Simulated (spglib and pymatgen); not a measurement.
Simulated powder pattern, Cu Kα, λ = 1.54184 Å (kinematic, ideal powder, no thermal factors, no anomalous dispersion; the 14 strongest lines at most, above 1 %, up to 2θ = 90°):

```tsv
2θ (°)	I/Imax (%)
24.66	39
26.39	58
27.63	96
35.16	16
36.43	40
38.58	100
39.47	21
44.49	21
48.11	28
52.24	38
59.46	41
62.02	22
78.73	24
83.08	18
```

Problem. Pick the candidate that matches the pattern.
A. Lu4NiB13, P4/mnc (No. 128), a = b = 7.2200 Å, c = 6.7541 Å, α = β = γ = 90.00°
B. Lu2Ga3Ni, Cm (No. 8), a = 10.0081 Å, b = 4.2899 Å, c = 6.8926 Å, α = γ = 90.00°, β = 132.24°
C. Er3Ni19B10, C2/m (No. 12), a = 13.1053 Å, b = 8.6687 Å, c = 5.7522 Å, α = γ = 90.00°, β = 91.31°
D. Lu2Ga3Ni14, P6₃/mmc (No. 194), a = b = 8.2994 Å, c = 8.1146 Å, α = β = 90.00°, γ = 120.00°

Solution. A, Lu4NiB13, P4/mnc (No. 128), a = b = 7.2200 Å, c = 6.7541 Å, α = β = γ = 90.00°

Other candidates: Lu2Ga3Ni14, DFT-relaxed, Materials Project mp-1200461; Lu2Ga3Ni, DFT-relaxed, Materials Project mp-1222400; Er3Ni19B10, DFT-relaxed, Materials Project mp-1201895.

The structure is the DFT-relaxed one (GGA, GGA+U or r2SCAN) of Materials Project entry mp-1200891. By spglib and pymatgen, symprec 0.01 Å.
